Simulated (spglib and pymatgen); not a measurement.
Sr$_{2}$CuSe$_{2}$(ClO$_{3}$)$_{2}$ structure problem

This cell was written in a non-standard basis with a shifted origin.

```
Sr2CuSe2(ClO3)2
1.0
    5.26865     6.61792     0.00000
    4.94966     0.00000   -12.59030
   -4.94966     6.61792    12.59030
Cl Cu O Se Sr
4 2 12 4 4
Direct
  0.38168   0.39231   0.02917
  0.54680   0.99731   0.36405
  0.38168   0.10463   0.24149
  0.54680   0.70963   0.57637
  0.46424   0.55097   0.30277
  0.46424   0.55097   0.80277
  0.82182   0.96836   0.03938
  0.58621   0.65184   0.29002
  0.10666   0.32196   0.25454
  0.84015   0.00042   0.85640
  0.34227   0.45010   0.31552
  0.10666   0.13358   0.56616
  0.08833   0.96060   0.10822
  0.84015   0.14134   0.49732
  0.58621   0.43340   0.57158
  0.08833   0.10152   0.74914
  0.82182   0.77998   0.35100
  0.34227   0.66854   0.03396
  0.88638   0.45646   0.13481
  0.88638   0.94810   0.12645
  0.04210   0.15384   0.47909
  0.04210   0.64548   0.47073
  0.18305   0.38291   0.86664
  0.74543   0.71903   0.73890
  0.18305   0.81755   0.80128
  0.74543   0.28439   0.80426
```

Determine the space group and list the independent atoms.

Monoclinic, point group 2/m, Pearson symbol mP26; the primitive cell holds 26 atoms. Sites, in one of the equivalent choices of origin:

Space group P2₁/c (No. 14); a = 5.269 Å, b = 6.618 Å, c = 13.528 Å, α = γ = 90.00°, β = 111.46°

```
atom  site  symmetry       x       y       z
----  ----  --------  ------  ------  ------
Sr      4e         1  0.2188  0.2827  0.2319
Cu      2d        -1  0.5000  0.0000  0.5000
Se      4e         1  0.0779  0.7542  0.0734
Cl      4e         1  0.5826  0.1438  0.1149
O       4e         1  0.1241  0.0705  0.3958
O       4e         1  0.1424  0.9058  0.1808
O       4e         1  0.3780  0.6092  0.1136
```

Coordinates from mp-1193439 of the Materials Project (computed, not measured). By spglib and pymatgen, symprec 0.01 Å.
